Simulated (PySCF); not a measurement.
Gas-phase reaction: SiH3I + 3 HI ⇌ 3 H2 + SiI4

Method: PySCF energies (xtb for GFN2) plus ideal-gas RRHO corrections (1 bar). † marks an energy on the PBE0/def2-TZVP geometry and frequencies; other levels use their own. MP2 freezes the core. All species are closed-shell singlets. B3LYP is the form with VWN-RPA correlation. I: scalar-relativistic def2 core potential, no spin-orbit coupling. MP2 isn't extrapolated to the basis-set limit.

MP2/def2-SVP† gives ΔH°(298 K) = -162 kJ.

Q: What do GFN2-xTB, B3LYP/def2-TZVP†, MP2/def2-TZVPP† give?

A: GFN2-xTB: 34 kJ; B3LYP/def2-TZVP†: -143 kJ; MP2/def2-TZVPP†: -225 kJ. For scale, ΔH°(298 K) is -162 kJ at this level, -184 kJ at ωB97M-V/def2-TZVP†, and runs from -225 to 34 kJ over the 17 levels computed.
